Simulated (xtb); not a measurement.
xtb input:

```bash
xtb mol.xyz --gfn 1 --opt tight --chrg 1 --uhf 0
```
mol.xyz:
```
3

Al     0.00000000     0.00000000     0.00000000
Cl     0.00000000     0.00000000     2.00327036
Cl    -0.00000000    -0.00000000    -2.00327036
```

### Question
Which total energy does the run end on?

### Answer
-9.43674 Eh (GFN1-xTB).

It need not be the lowest isomer of its formula.
